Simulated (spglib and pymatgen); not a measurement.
## Cs2ScInF6 structure problem

```cif
data_Cs8F24In4Sc4
_chemical_formula_sum 'Cs8 Sc4 In4 F24'
_space_group_name_H-M_alt 'Fm-3m'
_space_group_IT_number 225
_space_group_name_Hall '-F 4 2 3'
_cell_length_a 9.47953
_cell_length_b 9.47953
_cell_length_c 9.47953
_cell_angle_alpha 90.000
_cell_angle_beta 90.000
_cell_angle_gamma 90.000
loop_
_atom_site_label
_atom_site_type_symbol
_atom_site_symmetry_multiplicity
_atom_site_Wyckoff_symbol
_atom_site_fract_x
_atom_site_fract_y
_atom_site_fract_z
_atom_site_occupancy
Cs1 Cs 8 c 0.25000 0.25000 0.25000 1
Sc1 Sc 4 a 0.00000 0.00000 0.00000 1
In1 In 4 b 0.50000 0.50000 0.50000 1
F1 F 24 e 0.00000 0.00000 0.21595 1
```

**Question.** Compute the powder pattern for Cu Kα radiation (λ = 1.54184 Å).

**Answer.** Simulated powder pattern, Cu Kα, λ = 1.54184 Å (kinematic, ideal powder, no thermal factors, no anomalous dispersion; the 30 strongest lines at most, above 1 %, up to 2θ = 90°):

| 2θ (°) | d (Å) | I/Imax (%) | hkl |
|---|---|---|---|
| 16.20 | 5.473 | 2.6 | (111) |
| 18.72 | 4.740 | 1.9 | (200) |
| 26.60 | 3.352 | 100 | (220) |
| 31.30 | 2.858 | 5.4 | (311) |
| 32.73 | 2.737 | 11 | (222) |
| 37.97 | 2.370 | 35 | (400) |
| 41.52 | 2.175 | 4.9 | (331) |
| 42.65 | 2.120 | 1.8 | (420) |
| 46.96 | 1.935 | 39 | (422) |
| 49.99 | 1.824 | 1.6 | (333)+(511) |
| 54.78 | 1.676 | 22 | (440) |
| 58.41 | 1.580 | 1.2 | (442)+(600) |
| 61.91 | 1.499 | 20 | (620) |
| 65.29 | 1.429 | 2.9 | (622) |
| 68.59 | 1.368 | 6.7 | (444) |
| 74.97 | 1.267 | 22 | (642) |
| 77.32 | 1.234 | 1.8 | (731)+(553) |
| 81.17 | 1.185 | 3.1 | (800) |
| 87.27 | 1.117 | 11 | (822)+(660) |

Structure: Materials Project mp-1113138, relaxed with DFT. (spglib and pymatgen; tolerance 0.01 Å.)
